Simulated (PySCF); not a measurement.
Cl2F2HMoN, multiplicity 1. Atoms are numbered in the order given.

```xyz
7

Mo     0.0000     0.0000    -0.1296
N      0.0000     0.0000    -1.8127
H      0.0000     0.0000    -2.8327
F      1.8111     0.0000     0.2916
F     -1.8111     0.0000     0.2916
Cl     0.0000    -2.2366     0.4623
Cl     0.0000     2.2366     0.4623
```

Geometry: B3LYP-D3(BJ)/def2-SVP. The spin state was assumed, not searched. The def2 effective core potentials stand for the cores of Mo; spin–orbit coupling is left out.

Calculation: PBE/def2-TZVP (PySCF).

ESP charges are fitted to the potential on shells at 1.4 to 2.0 van der Waals radii. Atomic charges (e):

| atom | Löwdin | Mulliken | ESP fit |
|---|---|---|---|
| Mo1 | ? | 1.42 | 0.98 |
| N2 | -0.21 | -0.46 | -0.60 |
| H3 | ? | 0.27 | 0.46 |
| F4 | -0.19 | -0.35 | -0.27 |
| F5 | -0.19 | -0.35 | -0.27 |
| Cl6 | ? | -0.27 | -0.15 |
| Cl7 | ? | -0.27 | -0.15 |

Question: Complete the blanks. (The exact figures need the calculation; the answer reports its results.)

Answer: 
- Mo1, Löwdin: 0.23
- H3, Löwdin: 0.18
- Cl6, Löwdin: 0.10
- Cl7, Löwdin: 0.10
